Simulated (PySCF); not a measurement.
Gas-phase reaction: 3 InH + C3H6 (cyclic) ⇌ 3 InCH3

Energies from PySCF (xtb for GFN2), thermal terms from the rigid-rotor harmonic-oscillator model, ideal gas at 1 bar. † marks an energy on the PBE0/def2-TZVP geometry and frequencies; other levels use their own. MP2 and CCSD(T) freeze the core. All species are closed-shell singlets. In: scalar-relativistic def2 core potential, no spin-orbit coupling. InH, InCH3: computed as isolated molecules; such fragments, hydroxides, amides, oligomers or adducts are transient or little studied in the gas. MP2 isn't extrapolated to the basis-set limit; its ΔH°(298 K) is -165.4 kJ in def2-SVP and -212.3 kJ in def2-TZVPP. CCSD(T) isn't extrapolated to the basis-set limit; its ΔH°(298 K) is -150.3 kJ in def2-SVP and -193.0 kJ in def2-TZVPP. The harmonic model lacks anharmonicity and excited electronic states, which grow with temperature; levels with a mode under 35 cm⁻¹ are left out.

| level | ΔE electronic, kJ | ΔH°(298 K), kJ | ΔS°(298 K), J/K | ΔG°(800 K), kJ |
|---|---|---|---|---|
| BLYP/def2-TZVP† | -196 | -176 | -82 | -112 |
| CCSD(T)/def2-TZVPP† | -213 | -193 | -82 | -130 |
| GFN2-xTB | 37 | 58 | -74 | 116 |
| HF/def2-TZVP† | -158 | -137 | -82 | -74 |
| MP2/def2-TZVPP† | -233 | -212 | -82 | -149 |
| PBE0/def2-SVP† | -174 | -153 | -82 | -90 |
| PBE0/def2-TZVP | -195 | -175 | -82 | -111 |
ΔH° is lowest at MP2/def2-TZVPP† and highest at GFN2-xTB. No reference value is set beside these.
